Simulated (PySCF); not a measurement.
Gas-phase reaction: Al + 3 C2H6 → AlH3 + 3 C2H5

Energies from PySCF, thermal terms from the rigid-rotor harmonic-oscillator model, ideal gas at 1 bar. † marks an energy on the PBE0/def2-TZVP geometry and frequencies. MP2 freezes the core. Open shells (unrestricted): Al (multiplicity 2), C2H5 (multiplicity 2); the rest are closed-shell singlets. Spin-orbit splitting is ignored; it lowers the true energy and changes the entropy of Al. AlH3: computed as isolated molecules; such fragments, hydroxides, amides, oligomers or adducts are transient or little studied in the gas. MP2 isn't extrapolated to the basis-set limit.

ωB97X-V/def2-TZVP† gives ΔH°(298 K) = 393 kJ.

**Question.** What do PBE0/def2-SVP†, LDA/def2-TZVP†, MP2/def2-TZVPP† give?

**Answer.** PBE0/def2-SVP†: 397 kJ; LDA/def2-TZVP†: 459 kJ; MP2/def2-TZVPP†: 429 kJ. For scale, ΔH°(298 K) is 393 kJ at this level, 403 kJ at ωB97M-V/def2-TZVP†, and runs from 245 to 459 kJ over the 20 levels computed.
